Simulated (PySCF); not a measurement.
AlF, SMILES [F][Al] (connectivity only; charge and spin as stated), neutral, multiplicity 1.

Geometry optimised at PBE0-D3(BJ)/def2-TZVPD.

All values below come from TDA-CAM-B3LYP/def2-TZVPD in PySCF 2.14.0.

Vertical excitations; the highest root listed may be one member of a degenerate set. The molecule is in vacuum. State labels are in the subgroup C2v.

Computed lowest excited states:
```json
[
 {"state": "S1", "symmetry": "B2", "energy (eV)": "5.73", "λ (nm)": "216", "f": "0.564", "main pairs": "HOMO→LUMO+1 (degenerate set)"},
 {"state": "S2", "symmetry": "B1", "energy (eV)": "5.73", "λ (nm)": "216", "f": "0.564", "main pairs": "HOMO→LUMO (degenerate set)"},
 {"state": "S3", "symmetry": "A1", "energy (eV)": "6.79", "λ (nm)": "183", "f": "0.534", "main pairs": "HOMO→LUMO+2 71 %, HOMO→LUMO+3 27 %"},
 {"state": "S4", "symmetry": "A1", "energy (eV)": "7.24", "λ (nm)": "171", "f": "0.015", "main pairs": "HOMO→LUMO+3 72 %, HOMO→LUMO+2 27 %"},
 {"state": "S5", "symmetry": "A1", "energy (eV)": "8.00", "λ (nm)": "155", "f": "0.000", "main pairs": "HOMO→LUMO+5 (degenerate set)"},
 {"state": "S6", "symmetry": "A2", "energy (eV)": "8.00", "λ (nm)": "155", "f": "0.000", "main pairs": "HOMO→LUMO+4 (degenerate set)"},
 {"state": "S7", "symmetry": "B2", "energy (eV)": "8.38", "λ (nm)": "148", "f": "0.009", "main pairs": "HOMO→LUMO+7 (degenerate set)"},
 {"state": "S8", "symmetry": "B1", "energy (eV)": "8.38", "λ (nm)": "148", "f": "0.009", "main pairs": "HOMO→LUMO+6 (degenerate set)"},
 {"state": "S9", "symmetry": "A1", "energy (eV)": "8.70", "λ (nm)": "143", "f": "0.008", "main pairs": "HOMO→LUMO+8 97 %"},
 {"state": "S10", "symmetry": "A2", "energy (eV)": "8.75", "λ (nm)": "142", "f": "0.000", "main pairs": "HOMO−2→LUMO+1 48 %, HOMO−1→LUMO 48 %"},
 {"state": "T1", "symmetry": "B2", "energy (eV)": "3.27", "λ (nm)": "380", "f": "0", "main pairs": "HOMO→LUMO+1 (degenerate set)"},
 {"state": "T2", "symmetry": "B1", "energy (eV)": "3.27", "λ (nm)": "380", "f": "0", "main pairs": "HOMO→LUMO (degenerate set)"},
 {"state": "T3", "symmetry": "A1", "energy (eV)": "5.41", "λ (nm)": "229", "f": "0", "main pairs": "HOMO→LUMO+2 74 %, HOMO→LUMO+3 16 %"},
 {"state": "T4", "symmetry": "A1", "energy (eV)": "6.76", "λ (nm)": "183", "f": "0", "main pairs": "HOMO→LUMO+3 81 %, HOMO→LUMO+2 17 %"}
]
```
Triplets are in the Tamm–Dancoff approximation.
